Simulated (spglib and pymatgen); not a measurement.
Space group P4/mbm (No. 127); a = b = 8.350 Å, c = 5.001 Å, α = β = γ = 90.00°

| atom | site | symmetry | x | y | z |
|---|---|---|---|---|---|
| Sr | 4g | m.2m | 0.1729 | 0.3271 | 0.0000 |
| Pb | 4h | m.2m | 0.3713 | 0.1287 | 0.5000 |
| Pb | 2b | 4/m.. | 0.5000 | 0.5000 | 0.5000 |

Problem. Which reflections appear in the electron diffraction pattern down [112]?

Solution. one of each Friedel pair, out to 0.68 1/Å (kinematic intensities, thin crystal, no double diffraction; above 0.5 % of the strongest):

| hkl | g (1/Å) | d (Å) | I (%) |
|---|---|---|---|
| 1 -1 0 | 0.169 | 5.904 | 5.5 |
| 1 1 -1 | 0.262 | 3.816 | 5.2 |
| 2 0 -1 | 0.312 | 3.205 | 94 |
| 0 2 -1 | 0.312 | 3.205 | 94 |
| 2 -2 0 | 0.339 | 2.952 | 62 |
| 3 -1 -1 | 0.428 | 2.335 | 47 |
| 1 -3 1 | 0.428 | 2.335 | 47 |
| 3 -3 0 | 0.508 | 1.968 | 31 |
| 2 2 -2 | 0.524 | 1.908 | 31 |
| 3 1 -2 | 0.551 | 1.816 | 100 |
| 1 3 -2 | 0.551 | 1.816 | 100 |
| 4 -2 -1 | 0.572 | 1.749 | 10.0 |
| 2 -4 1 | 0.572 | 1.749 | 10.0 |
| 4 0 -2 | 0.624 | 1.602 | 24 |
| 0 4 -2 | 0.624 | 1.602 | 24 |
| 4 -4 0 | 0.678 | 1.476 | 99 |

Structure: Materials Project mp-669913, relaxed with DFT. (spglib and pymatgen; tolerance 0.01 Å.)
